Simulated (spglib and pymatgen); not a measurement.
**SrCaDyBiO6: one structure**

```
SrCaDyBiO6
1.0
    5.12505    -3.01331     0.00000
    5.12505     3.01331     0.00000
   -3.38264     0.00000     4.87251
Sr Ca Dy Bi O
1 1 1 1 6
Cartesian
  6.90328   0.00000   1.11600
 -0.08698   0.00000   3.81854
  3.43271   0.00000   2.44142
  0.00019   0.00000   0.00341
  5.56222   0.00000   3.17780
  1.21029   0.00000   1.80195
  3.88439  -1.47393   0.80893
  3.88439   1.47393   0.80893
  3.05659   1.58458   3.97466
  3.05659  -1.58458   3.97466
```

**Question.** Compute the reciprocal basis b1, b2, b3 (a_i·b_j = 2π δ_ij).

**Answer.** rows in 1/Å:
```
 0.6130  -1.0426   0.4256
 0.6130   1.0426   0.4256
 0.0000   0.0000   1.2895
```

Zone volume 1.648 Å⁻³.

**Question.** How many irreducible k-points remain of a Γ-centred 5×5×5 mesh, with time reversal?

**Answer.** 39 of 125.

Structure: Materials Project mp-1520532, relaxed with DFT. By spglib and pymatgen, symprec 0.01 Å.
